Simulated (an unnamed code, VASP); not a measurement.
# Ge: VASP beside the unnamed code

Aim: how closely do two programs agree when they are given the same cell, functional and k mesh? The cell is a member of a volume series, scaled by 0.96 from a relaxed one, so a pressure remains.

Method: plane waves, with VASP 6.6.1 beside it; single point at LDA, in the unnamed code.

### Step 1. Starting point

It takes space group Fd-3m (No. 227, cubic). The conventional cell has a = 5.549 Å, b = 5.549 Å, c = 5.549 Å, α = 90.00°, β = 90.00°, γ = 90.00°. Nearest to Ge lie 4 Ge at 2.40 Å.

Coordinates:

```cif
data_structure
_symmetry_space_group_name_H-M 'Fd-3m:1'
_symmetry_Int_Tables_number 227
_cell_length_a 5.5486
_cell_length_b 5.5486
_cell_length_c 5.5486
_cell_angle_alpha 90.000
_cell_angle_beta 90.000
_cell_angle_gamma 90.000
_cell_volume 170.83
loop_
_atom_site_label
_atom_site_type_symbol
_atom_site_symmetry_multiplicity
_atom_site_Wyckoff_symbol
_atom_site_fract_x
_atom_site_fract_y
_atom_site_fract_z
_atom_site_occupancy
Ge1 Ge 8 a 0.50000 0.00000 0.50000 1
```

### Step 2. VASP: single point, LDA, volume scaled by 0.96

A single point gives forces, pressure and levels at one fixed geometry, so differences don't come from the geometry; what else differs is listed under the comparison.

Lines of VASP's logs that name or quote its potential files are left out.

The input asks for a relaxation, which ended at its first step since no free force or stress exceeded the threshold; so it serves as a single point.

Contents of INCAR:

```
SYSTEM = Ge
PREC = Accurate
ENCUT = 500
EDIFF = 1E-07
NELM = 100
ISMEAR = 0
SIGMA = 0.05
LREAL = .FALSE.
ALGO = Normal
GGA = CA
NBANDS = 20
LORBIT = 11
LWAVE = .FALSE.
LCHARG = .FALSE.
KPAR = 4
IBRION = 2
NSW = 50
ISIF = 4
EDIFFG = -0.003
```

Contents of POSCAR:

```
Ge
1.0
    0.0000000000      2.7743243090      2.7743243090
    2.7743243090      0.0000000000      2.7743243090
    2.7743243090      2.7743243090      0.0000000000
Ge
2
Direct
    0.5000000000      0.5000000000      0.5000000000
    0.7500000000      0.7500000000      0.7500000000
```

Contents of KPOINTS:

```
Automatic mesh
0
Gamma
10 10 10
0 0 0
```

PAW data sets: Ge_d (LDA family, release 64).

Run with:

```sh
$ mpirun -np 4 vasp_std
```

Numbers of over 12 decimals in the logs are rounded to 6 here.

Output:

```text
[banner, memory and clock lines left out]
running    4 mpi-ranks, on    1 nodes
 distrk:  each k-point on    1 cores,    4 groups
 distr:  one band on    1 cores,    1 groups

 POSCAR found type information on POSCAR Ge
 POSCAR found :  1 types and       2 ions
 LDA part: xc-table for (Slater(with rela. corr.)+CA(PZ))
 , standard interpolation
 POSCAR, INCAR and KPOINTS ok, starting setup
 FFT: planning ... GRIDC
 FFT: planning ... GRID_SOFT
 FFT: planning ... GRID
 WAVECAR not read
 entering main loop
       N       E                     dE             d eps       ncg     rms          rms(c)
DAV:   1     0.179945109958E+03    0.17995E+03   -0.14546E+04  2012   0.377E+03
DAV:   2     0.138232269298E+02   -0.16612E+03   -0.16186E+03  1880   0.572E+02
DAV:   3    -0.982986284704E+01   -0.23653E+02   -0.23481E+02  2128   0.142E+02
DAV:   4    -0.105609880933E+02   -0.73113E+00   -0.73066E+00  2100   0.294E+01
DAV:   5    -0.105726230688E+02   -0.11635E-01   -0.11635E-01  2112   0.394E+00    0.356E+00
DAV:   6    -0.104370463029E+02    0.13558E+00   -0.43702E-02  2048   0.165E+00    0.204E+00
DAV:   7    -0.103699502353E+02    0.67096E-01   -0.86545E-02  2044   0.215E+00    0.145E-01
DAV:   8    -0.103706949439E+02   -0.74471E-03   -0.60494E-03  2060   0.831E-01    0.434E-02
DAV:   9    -0.103707246106E+02   -0.29667E-04   -0.91066E-05  2160   0.934E-02    0.136E-02
DAV:  10    -0.103707210354E+02    0.35753E-05   -0.91179E-06  2436   0.466E-02    0.439E-03
DAV:  11    -0.103707208453E+02    0.19004E-06   -0.11467E-06  2052   0.802E-03    0.176E-03
DAV:  12    -0.103707208322E+02    0.13074E-07   -0.82845E-08  1380   0.548E-03
   1 F= -.10370721E+02 E0= -.10370721E+02  d E =-.103707E+02
 curvature:   0.00 expect dE= 0.000E+00 dE for cont linesearch  0.000E+00
 trial: gam= 0.00000 g(F)=  0.292E-46 g(S)=  0.470E-33 ort = 0.000E+00 (trialstep = 0.100E+01)
 search vector abs. value=  0.100E-09
 reached required accuracy - stopping structural energy minimisation
```

Parts of OUTCAR (step 2):

```text
ion  position               nearest neighbor table
   1  0.500  0.500  0.500-   2 2.40   2 2.40   2 2.40   2 2.40
   2  0.750  0.750  0.750-   1 2.40   1 2.40   1 2.40   1 2.40

  LATTYP: Found a face centered cubic cell.
 ALAT       =     5.5486486180

 Subroutine GETGRP returns: Found 48 space group operations
 (whereof 24 operations were pure point group operations)

The static configuration has the point symmetry T_d .
 The point group associated with its full space group is O_h .

 Found     47 irreducible k-points:

   k-points           NKPTS =     47   k-points in BZ     NKDIM =     47   number of bands    NBANDS=     20

   dimension x,y,z NGX =    30 NGY =   30 NGZ =   30
   dimension x,y,z NGXF=    60 NGYF=   60 NGZF=   60

   ENCUT  =  500.0 eV  36.75 Ry    6.06 a.u.   7.15  7.15  7.15*2*pi/ulx,y,z

   NELECT =      28.0000    total number of electrons

 k-points in reciprocal lattice and weights: Automatic mesh
   0.00000000  0.00000000  0.00000000       0.001
   0.10000000  0.00000000  0.00000000       0.008
   0.20000000  0.00000000  0.00000000       0.008
   0.30000000  0.00000000  0.00000000       0.008
   0.40000000  0.00000000  0.00000000       0.008
   0.50000000  0.00000000  0.00000000       0.004
   0.10000000  0.10000000  0.00000000       0.006
   0.20000000  0.10000000  0.00000000       0.024
   0.30000000  0.10000000  0.00000000       0.024
[...]
-0.30000000  0.40000000  0.20000000       0.024
  -0.30000000  0.50000000  0.20000000       0.012

 average (electrostatic) potential at core
       1 -74.8869       2 -74.8869

 E-fermi :   5.4365

 k-point     1 :       0.0000    0.0000    0.0000
  band No.  band energies     occupation
    ...
     10     -19.4150      2.00000
     11      -7.9505      2.00000
     12       5.3122      1.99956
     13       5.3122      1.99956
     14       5.3122      1.99956
     15       5.7109      0.00000
     16       7.8626      0.00000
     17       7.8626      0.00000
     18       7.8626      0.00000
     19      11.6669      0.00000
    ...

 k-point     2 :       0.1000    0.0000    0.0000
  band No.  band energies     occupation
    ...
     10     -19.4073      2.00000
     11      -7.8216      2.00000
     12       3.4912      2.00000
     13       5.0614      2.00000
     14       5.0614      2.00000
     15       6.5285      0.00000
     16       8.1938      0.00000
     17       8.1938      0.00000
     18       8.5405      0.00000
     19      12.3496      0.00000
    ...

 k-point     3 :       0.2000    0.0000    0.0000
  band No.  band energies     occupation
    ...
     10     -19.3971      2.00000
     11      -7.4415      2.00000
     12       1.4332      2.00000
     13       4.5888      2.00000
     14       4.5888      2.00000
     15       6.2724      0.00000
     16       8.7846      0.00000
     17       8.7846      0.00000
     18      10.2510      0.00000
     19      13.3376      0.00000
    ...

  Total        0.8456665      0.8456665      0.8456665      0.0000000      0.0000000      0.0000000
  in kB       31.7254684     31.7254684     31.7254684      0.0000000      0.0000000      0.0000000
  external PRESSURE =      31.7254684 kB  Pullay stress =       0.0000000 kB

  energy-cutoff  :      500.00
  volume of cell :       42.71
      direct lattice vectors                 reciprocal lattice vectors
     0.000000000  2.774324309  2.774324309    -0.180224063  0.180224063  0.180224063
     2.774324309  0.000000000  2.774324309     0.180224063 -0.180224063  0.180224063
     2.774324309  2.774324309  0.000000000     0.180224063  0.180224063 -0.180224063

 POSITION                                       TOTAL-FORCE (eV/Angst)
 -----------------------------------------------------------------------------------
      2.77432      2.77432      2.77432        -0.000000      0.000000     -0.000000
      4.16149      4.16149      4.16149         0.000000     -0.000000      0.000000
 -----------------------------------------------------------------------------------
    total drift:                                0.000000     -0.000000     -0.000000

  FREE ENERGIE OF THE ION-ELECTRON SYSTEM (eV)
  ---------------------------------------------------
  free  energy   TOTEN  =       -10.3707208322 eV

  energy  without entropy=      -10.3707204805  energy(sigma->0) =      -10.37072066

 reached required accuracy - stopping structural energy minimisation

 total charge
# of ion       s       p       d       tot
------------------------------------------
    1        1.135   1.328  10.033  12.496
    2        1.135   1.328  10.033  12.496
--------------------------------------------------
tot          2.270   2.656  20.065  24.991

[... 3 further parts left out ...]
```

### Step 3. The unnamed code: single point, LDA, volume scaled by 0.96

The unnamed code runs on its default PAW (the set named soft_2) files.

The same cell, functional (in two slightly different forms), mesh and smearing now go to the unnamed code, which takes its cutoff from its data sets.

Contents of input.yaml:

```yaml
crystal:
  lattice:
    - [0.0, 2.77432431, 2.77432431]
    - [2.77432431, 0.0, 2.77432431]
    - [2.77432431, 2.77432431, 0.0]
  atoms:
    - { symbol: Ge, position: [0.5, 0.5, 0.5] }
    - { symbol: Ge, position: [0.75, 0.75, 0.75] }
hamiltonian:
  xc: lda
  pseudopotentials: { kind: paw }
kpoints:
  mp_grid: { grid: [10, 10, 10] }
scf:
  occupations: { method: gaussian, width: 0.05 }
  n_extra_bands: 4
output:
  forces: true
  stress: true
  eigenvalues: true
```

Run with:

```sh
$ dft run input.yaml --threads 2 --pin off --max-ram 4608MiB --backend cpu --events-out ev --progress --plain --runs-dir out
```

Output:

```text
scf.n_extra_bands = 4 over 14 filled bands (N_el = 28.0): the run solves 18 bands
Engine: dft, aarch64-unknown-linux-gnu
Pseudopotentials: kind: paw
Pseudopotential: Ge, paw, valence charge 14, recommended cutoff 420 eV (normal), Ge.paw
Functional definition: SPW92
  exchange = slater_x
  correlation = pw_c
Crystal: 2 atoms, lattice volume = 42.707 Å³
Basis set: ecut = 420 eV, 869 PW (Γ)
Bands: 18, of which v1, the nominal top of the filled ones, is band 14 counted from 1 (13 counted from 0)
Symmetry: 48 space group operations
Space group: Fd-3m (ITA 227), of the structure as read, at distance tolerance 3.5e-5 Å
k-points: 47 of 1000
Non-local potential: Ge, projectors of the file, l = 0: 2, l = 1: 2, l = 2: 3, l = 3: 1
PAW form: soft (Blöchl's): semilocal exchange-correlation on the pseudo side does not see the compensation charge
PAW frozen core: Ge, regenerated for the run's functional, and the local potential with it (the file was generated under x = pbe(κ = 0.804, μ = 0.219515), c = pbe(β = 0.066725))
PAW one-centre angular grid: Ge, 590 points (default); XC on 64 Gauss nodes
Initial density: superposition of atomic densities (neutral atoms: chi_scale 0, normalization atom), corrected by the library's trained network
Initial wavefunctions: pseudopotential atomic-orbital guess
Functional: x = slater, c = lda
SCF iter   1: F=—  HF=-8431.423420 eV  |F-HF|=—  |Δ(HF+E_count)|=         —  Δρ=4.79e-3  dr2=3.78e-3  ethr=1.77e-3  ⟨swp⟩=6.0  Hψ=4032  notcnv=0
preconditioner: auto → none  [insulator: Δε(μ)=0.232 eV  Ē_g=23.727 eV  σ=0.050 eV  W_gap=1.00  n_scr=14 (ndim 8)  ℏωp=30.1 eV  f_vac=0.053  D(μ)=0.00/eV (n_scr^D=0)  ε∞_Penn≈2.6]
SCF iter   2: F=—  HF=-8431.421359 eV  |F-HF|=—  |Δ(HF+E_count)|=   2.06e-3  Δρ=2.46e-3  dr2=8.67e-4  ethr=1.35e-5  ⟨swp⟩=1.2  Hψ=1244  notcnv=0
SCF iter   3: F=—  HF=-8431.421272 eV  |F-HF|=—  |Δ(HF+E_count)|=   8.75e-5  Δρ=5.07e-4  dr2=5.81e-5  ethr=3.10e-6  ⟨swp⟩=2.0  Hψ=1316  notcnv=0
SCF iter   4: F=—  HF=-8431.421186 eV  |F-HF|=—  |Δ(HF+E_count)|=   8.55e-5  Δρ=1.07e-4  dr2=3.48e-6  ethr=2.08e-7  ⟨swp⟩=2.0  Hψ=1504  notcnv=0
SCF iter   5: F=—  HF=-8431.421183 eV  |F-HF|=—  |Δ(HF+E_count)|=   2.95e-6  Δρ=2.86e-5  dr2=1.27e-7  ethr=1.24e-8  ⟨swp⟩=2.0  Hψ=1499  notcnv=0
SCF iter   6: F=-8431.421183 eV  HF=-8431.421183 eV  |F-HF|=1.60e-8  |Δ(HF+E_count)|=   1.37e-7  Δρ=6.24e-6  dr2=6.95e-9  ethr=3.57e-10  ⟨swp⟩=4.0  Hψ=2656  notcnv=0
SCF 1 converged in 6 iterations: F = -8431.421183 eV  dr2 = 6.95e-9
  greatest PAW one-centre occupation: 0.998 electrons in one spin orbital (limit 2), on the Ge atom at site 1 (counted from 0), in its partial waves of l = 2
SCF converged after 6 iterations
Free energy (F): -8431.421183 eV
Harris-Foulkes:  -8431.421183 eV  (|F-HF|=1.60e-8)
Internal energy: -8431.421182 eV  (E = F + TS)
E sigma→0 (E₀):  -8431.421183 eV
Entropy (-TS):   -0.000001 eV (-0.001 meV/atom)
Fermi energy:    9.170485 eV
--- Per-component energies (eV) ---
  E_band       = -290.651973
  E_kinetic    = 225.764311
  E_local      = -4867.077563  (includes V_loc(G=0)·N_el)
  E_nonlocal   = 844.137578
  E_hartree    = 2136.602978
  E_xc         = -151.458147
  E_vxc        = -131.618342  (∫ρ·V_xc dr)
  E_paw        = -3883.202905  (= ΣΔE_a)
  E_vpaw       = -635.071771  (= ΣTr[D̂ρ^β])
  E_aug_tail   = 0.000828  (compensation charges beyond the density's cutoff)
  E_ewald      = -2740.004915
  E_core_change = 3.816652  (= ΣΔE_core)
  E_smearing   = -0.000001  (= −TS)
  E_closure    = 0.000000  (closes the sum)
  Σ components = -8431.421183   (vs F -8431.421183, Δ=0.00e0)
--- Forces (eV/Å), atoms counted from 1 ---
  atom   1  Ge    -0.00000000     0.00000000     0.00000000
  atom   2  Ge    -0.00000000     0.00000000    -0.00000000
  max |Σ_I F_I| component: 5.09e-17 eV/Å
--- Stress (GPa, compression-positive) ---
        3.070747       0.000000      -0.000000
        0.000000       3.070747      -0.000000
        0.000000       0.000000       3.070747
  P = ⅓ Tr σ = 3.0707 GPa (30.707 kbar)
--- Band table (eV; the first three rows and the last of 47) ---
  k-point 0: bands = [... 10 lower, -4.2192, 9.0573, 9.0573, 9.0573, 9.4080, 11.6083, 11.6083, 11.6083]
  k-point 1: bands = [... 10 lower, -4.0903, 7.2209, 8.8071, 8.8071, 10.2480, 11.9387, 11.9387, 12.2780]
  k-point 2: bands = [... 10 lower, -3.7104, 5.1653, 8.3350, 8.3350, 9.9962, 12.5285, 12.5285, 13.9811]
  k-point 46: bands = [... 10 lower, -0.0084, -0.0084, 4.9261, 4.9261, 12.4476, 12.4476, 14.9195, 14.9195]
```

Wall time 1.7 s (2 threads of Arm Neoverse V1, shared host); peak memory 0.3 GiB; 2.5 s of CPU time.

The run ends at a pressure of 3.07 GPa.

### Step 4. Side by side

Known differences besides the potentials themselves: the two LDA forms differ slightly; the cutoff is 420 eV in the unnamed code and 500 eV in VASP; VASP's log shows a relativistic correction to its local exchange, the unnamed code's none. Total energies have different zeros and are not compared.

The two programs side by side:

```csv
quantity,unnamed code,VASP,difference
pressure (GPa),3.07,3.17,-0.10
gap on the k mesh (eV),0.229,0.251,-0.022
```

A gap on the mesh is an upper bound, since the band edges may lie between its points. The unnamed code's pressure holds a Pulay correction of 0.03 GPa; VASP's holds none.

### Step 5. VASP: single point, LDA, volume scaled by 0.92

A single point gives forces, pressure and levels at one fixed geometry, so differences don't come from the geometry; what else differs is listed under the comparison. The cell compared in this pair holds 40.93 Å³, against 42.71 Å³ for the pair before.

The input asks for a relaxation, which ended at its first step since no free force or stress exceeded the threshold; so it serves as a single point.

INCAR is that of step 2.

Contents of POSCAR:

```
Ge
1.0
    0.0000000000      2.7352441132      2.7352441132
    2.7352441132      0.0000000000      2.7352441132
    2.7352441132      2.7352441132      0.0000000000
Ge
2
Direct
    0.5000000000      0.5000000000      0.5000000000
    0.7500000000      0.7500000000      0.7500000000
```

KPOINTS is that of step 2.

Run with:

```sh
$ mpirun -np 4 vasp_std
```

Output:

```text
[... set-up lines as in an earlier step ...]
 entering main loop
       N       E                     dE             d eps       ncg     rms          rms(c)
DAV:   1     0.181677247041E+03    0.18168E+03   -0.14643E+04  2068   0.386E+03
DAV:   2     0.142985868524E+02   -0.16738E+03   -0.16261E+03  1880   0.590E+02
DAV:   3    -0.978430428036E+01   -0.24083E+02   -0.23910E+02  2120   0.142E+02
DAV:   4    -0.105247365558E+02   -0.74043E+00   -0.73965E+00  2104   0.293E+01
[...]
DAV:  10    -0.103122891890E+02    0.34038E-05   -0.80927E-06  2204   0.437E-02    0.415E-03
DAV:  11    -0.103122889163E+02    0.27276E-06   -0.14020E-06  2060   0.756E-03    0.158E-03
DAV:  12    -0.103122888847E+02    0.31529E-07   -0.93715E-08  1328   0.608E-03
   1 F= -.10312289E+02 E0= -.10312289E+02  d E =-.103123E+02
[...]
reached required accuracy - stopping structural energy minimisation
```

From OUTCAR (step 5):

```text
  Total        1.8603866      1.8603866      1.8603866     -0.0000000      0.0000000     -0.0000000
  in kB       72.8275171     72.8275171     72.8275171     -0.0000000      0.0000000     -0.0000000
  external PRESSURE =      72.8275171 kB  Pullay stress =       0.0000000 kB

 POSITION                                       TOTAL-FORCE (eV/Angst)
 -----------------------------------------------------------------------------------
      2.73524      2.73524      2.73524         0.000000      0.000000      0.000000
      4.10287      4.10287      4.10287        -0.000000     -0.000000     -0.000000
 -----------------------------------------------------------------------------------
    total drift:                                0.000000      0.000000      0.000000

  FREE ENERGIE OF THE ION-ELECTRON SYSTEM (eV)
  ---------------------------------------------------
  free  energy   TOTEN  =       -10.3122888847 eV

  energy  without entropy=      -10.3122888812  energy(sigma->0) =      -10.31228888

[... 2 parts as in an earlier step ...]

[... 2 further parts left out ...]
[key lines of the parts left out:]
E-fermi :   5.9292
```

(Continued in part 2 of 2.)

[Lines on the potential files, build, host, timing and source positions are cut from VASP's logs without a mark.]

[Logs are printed without paths, hosts, clocks, repeated set-up lines and the standing remarks that a program may print on its own settings, such as how far it seeks lower states.]

[Hosts, paths, dates, database ids (printed as entryN), source tags and the programs' standing remarks are cut or masked in the printed files.]
